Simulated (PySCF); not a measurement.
Gas-phase reaction: GeHF3 + 2 HF → GeH3F + 4 F

Computed with PySCF and rigid-rotor harmonic-oscillator thermochemistry at 1 bar. † marks an energy on the PBE0/def2-TZVP geometry and frequencies; other levels use their own. CCSD(T) freezes the core. 6-31G* has spherical d functions here. Open shells (unrestricted): F (multiplicity 2, electronic degeneracy 6); the rest are closed-shell singlets. Spin-orbit splitting is ignored; it lowers the true energy and changes the entropy of F. B3LYP is the form with VWN-RPA correlation. Ge: all electrons, no relativistic terms. GeHF3: computed as isolated molecules; such fragments, hydroxides, amides, oligomers or adducts are transient or little studied in the gas. CCSD(T) isn't extrapolated to the basis-set limit; its ΔH°(298 K) is 1375.8 kJ in def2-SVP and 1480.8 kJ in def2-TZVPP. The harmonic model lacks anharmonicity and excited electronic states, which grow with temperature; levels with a mode under 35 cm⁻¹ are left out.

ΔH° and ΔS° at 298 K: B3LYP/6-31G* 1390 kJ, 251 J/K; B3LYP/def2-TZVP† 1462 kJ, 252 J/K; CCSD(T)/def2-SVP† 1376 kJ, 252 J/K; PBE/def2-SVP 1522 kJ, 250 J/K; PBE0/def2-QZVP† 1480 kJ, 252 J/K; PBE0/def2-SVP† 1423 kJ, 252 J/K.

Problem. With the heat capacities included, give log10 K (1 bar) at 500, 1000, 1200, 1400, 2000 K from B3LYP/6-31G*, B3LYP/def2-TZVP†, CCSD(T)/def2-SVP†, PBE/def2-SVP, PBE0/def2-QZVP†, PBE0/def2-SVP†.

Solution. 
```json
[
 {"T (K)": "500", "B3LYP/6-31G*": "-132.0", "B3LYP/def2-TZVP†": "-139.5", "CCSD(T)/def2-SVP†": "-130.5", "PBE/def2-SVP": "-145.9", "PBE0/def2-QZVP†": "-141.4", "PBE0/def2-SVP†": "-135.5"},
 {"T (K)": "1000", "B3LYP/6-31G*": "-59.3", "B3LYP/def2-TZVP†": "-63.0", "CCSD(T)/def2-SVP†": "-58.5", "PBE/def2-SVP": "-66.2", "PBE0/def2-QZVP†": "-64.0", "PBE0/def2-SVP†": "-61.0"},
 {"T (K)": "1200", "B3LYP/6-31G*": "-47.1", "B3LYP/def2-TZVP†": "-50.2", "CCSD(T)/def2-SVP†": "-46.5", "PBE/def2-SVP": "-52.9", "PBE0/def2-QZVP†": "-51.0", "PBE0/def2-SVP†": "-48.5"},
 {"T (K)": "1400", "B3LYP/6-31G*": "-38.4", "B3LYP/def2-TZVP†": "-41.1", "CCSD(T)/def2-SVP†": "-37.8", "PBE/def2-SVP": "-43.4", "PBE0/def2-QZVP†": "-41.7", "PBE0/def2-SVP†": "-39.6"},
 {"T (K)": "2000", "B3LYP/6-31G*": "-22.7", "B3LYP/def2-TZVP†": "-24.5", "CCSD(T)/def2-SVP†": "-22.3", "PBE/def2-SVP": "-26.2", "PBE0/def2-QZVP†": "-25.0", "PBE0/def2-SVP†": "-23.5"}
]
```
